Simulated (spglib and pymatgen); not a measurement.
This cell was written in a non-standard basis with a shifted origin.

```yaml
crystal:
  lattice:
    - [-0.48635, 4.75891, 6.33720]
    - [8.43214, -6.67703, 5.66123]
    - [5.20413, -0.52412, 4.67833]
  atoms:
    - { symbol: P, position: [0.71088, 0.72927, 0.17614] }
    - { symbol: P, position: [0.21088, 0.18676, 0.74474] }
    - { symbol: P, position: [0.21088, 0.75536, 0.16649] }
    - { symbol: P, position: [0.21088, 0.74571, 0.61719] }
    - { symbol: Rh, position: [0.71088, 0.13025, 0.58896] }
    - { symbol: Rh, position: [0.21088, 0.37319, 0.76134] }
    - { symbol: Rh, position: [0.21088, 0.95839, 0.57400] }
    - { symbol: Rh, position: [0.21088, 0.35625, 0.19308] }
    - { symbol: Rh, position: [0.71088, 0.51451, 0.79188] }
    - { symbol: Rh, position: [0.71088, 0.54307, 0.14758] }
    - { symbol: Yb, position: [0.71088, 0.06261, 0.17614] }
```

Task: Reduce this cell to its standard setting and name the space group.

Result: Hexagonal, point group -6, Pearson symbol hP11; the primitive cell holds 11 atoms. Sites, in one of the equivalent choices of origin:

Space group P-6 (No. 174); a = b = 7.0174 Å, c = 3.7147 Å, α = β = 90.00°, γ = 120.00°

| atom | site | symmetry | x | y | z |
|---|---|---|---|---|---|
| Yb | 1b | -6.. | 0.0000 | 0.0000 | 0.5000 |
| P | 1f | -6.. | 0.6667 | 0.3333 | 0.5000 |
| P | 3j | m.. | 0.1927 | 0.3758 | 0.0000 |
| Rh | 3k | m.. | 0.0676 | 0.5481 | 0.5000 |
| Rh | 3j | m.. | 0.3958 | 0.1894 | 0.0000 |

The structure is the DFT-relaxed one (GGA, GGA+U or r2SCAN) of Materials Project entry mp-1103449. Analysis: spglib and pymatgen, 0.01 Å.
